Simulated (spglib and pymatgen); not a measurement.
## TlAuO2: a form to analyse

```cif
data_Au3O6Tl3
_chemical_formula_sum 'Tl3 Au3 O6'
_space_group_name_H-M_alt 'R-3m :H'
_space_group_IT_number 166
_space_group_name_Hall '-R 3 2"'
_cell_length_a 3.47417
_cell_length_b 3.47417
_cell_length_c 18.77561
_cell_angle_alpha 90.000
_cell_angle_beta 90.000
_cell_angle_gamma 120.000
loop_
_atom_site_label
_atom_site_type_symbol
_atom_site_symmetry_multiplicity
_atom_site_Wyckoff_symbol
_atom_site_fract_x
_atom_site_fract_y
_atom_site_fract_z
_atom_site_occupancy
Tl1 Tl 3 b 0.00000 0.00000 0.50000 1
Au1 Au 3 a 0.00000 0.00000 0.00000 1
O1 O 6 c 0.00000 0.00000 0.10789 1
```

Problem. List the strongest reflections for neutron radiation (λ = 1.5401 Å).

Solution. Simulated powder pattern, neutron, λ = 1.5401 Å (kinematic, ideal powder, no thermal factors, coherent scattering alone; the 30 strongest lines at most, above 1 %, up to 2θ = 90°):

```json
[
 {"2θ (°)": "14.14", "d (Å)": "6.259", "I/Imax (%)": "17", "hkl": "(0003)"},
 {"2θ (°)": "28.49", "d (Å)": "3.129", "I/Imax (%)": "9.9", "hkl": "(0006)"},
 {"2θ (°)": "30.05", "d (Å)": "2.971", "I/Imax (%)": "19", "hkl": "(1 0 -1 1)"},
 {"2θ (°)": "31.18", "d (Å)": "2.865", "I/Imax (%)": "100", "hkl": "(0 1 -1 2)"},
 {"2θ (°)": "35.40", "d (Å)": "2.533", "I/Imax (%)": "7.6", "hkl": "(1 0 -1 4)"},
 {"2θ (°)": "38.29", "d (Å)": "2.348", "I/Imax (%)": "30", "hkl": "(0 1 -1 5)"},
 {"2θ (°)": "43.32", "d (Å)": "2.086", "I/Imax (%)": "5.4", "hkl": "(0009)"},
 {"2θ (°)": "49.18", "d (Å)": "1.851", "I/Imax (%)": "71", "hkl": "(0 1 -1 8)"},
 {"2θ (°)": "52.63", "d (Å)": "1.737", "I/Imax (%)": "87", "hkl": "(1 1 -2 0)"},
 {"2θ (°)": "54.78", "d (Å)": "1.674", "I/Imax (%)": "8.3", "hkl": "(1 1 -2 3)"},
 {"2θ (°)": "57.82", "d (Å)": "1.593", "I/Imax (%)": "68", "hkl": "(1 0 -1 10)"},
 {"2θ (°)": "58.97", "d (Å)": "1.565", "I/Imax (%)": "5.4", "hkl": "(0 0 0 12)"},
 {"2θ (°)": "60.93", "d (Å)": "1.519", "I/Imax (%)": "16", "hkl": "(1 1 -2 6)"},
 {"2θ (°)": "61.80", "d (Å)": "1.500", "I/Imax (%)": "5.4", "hkl": "(0 2 -2 1)"},
 {"2θ (°)": "62.45", "d (Å)": "1.485", "I/Imax (%)": "30", "hkl": "(2 0 -2 2)"},
 {"2θ (°)": "65.03", "d (Å)": "1.433", "I/Imax (%)": "2.7", "hkl": "(0 2 -2 4)"},
 {"2θ (°)": "66.93", "d (Å)": "1.396", "I/Imax (%)": "12", "hkl": "(2 0 -2 5)"},
 {"2θ (°)": "70.46", "d (Å)": "1.335", "I/Imax (%)": "15", "hkl": "(1 1 -2 9)"},
 {"2θ (°)": "72.52", "d (Å)": "1.302", "I/Imax (%)": "7.8", "hkl": "(1 0 -1 13)"},
 {"2θ (°)": "74.89", "d (Å)": "1.267", "I/Imax (%)": "38", "hkl": "(2 0 -2 8)"},
 {"2θ (°)": "75.93", "d (Å)": "1.252", "I/Imax (%)": "2.0", "hkl": "(0 0 0 15)"},
 {"2θ (°)": "77.90", "d (Å)": "1.225", "I/Imax (%)": "1.5", "hkl": "(0 1 -1 14)"},
 {"2θ (°)": "81.98", "d (Å)": "1.174", "I/Imax (%)": "43", "hkl": "(0 2 -2 10)"},
 {"2θ (°)": "82.96", "d (Å)": "1.163", "I/Imax (%)": "21", "hkl": "(1 1 -2 12)"},
 {"2θ (°)": "85.44", "d (Å)": "1.135", "I/Imax (%)": "7.2", "hkl": "(2 1 -3 1)"},
 {"2θ (°)": "86.02", "d (Å)": "1.129", "I/Imax (%)": "41", "hkl": "(1 2 -3 2)"},
 {"2θ (°)": "88.33", "d (Å)": "1.105", "I/Imax (%)": "3.8", "hkl": "(2 1 -3 4)"},
 {"2θ (°)": "89.56", "d (Å)": "1.093", "I/Imax (%)": "12", "hkl": "(1 0 -1 16)"}
]
```

Structure: Materials Project mp-996981, relaxed with DFT. (spglib and pymatgen; tolerance 0.01 Å.)
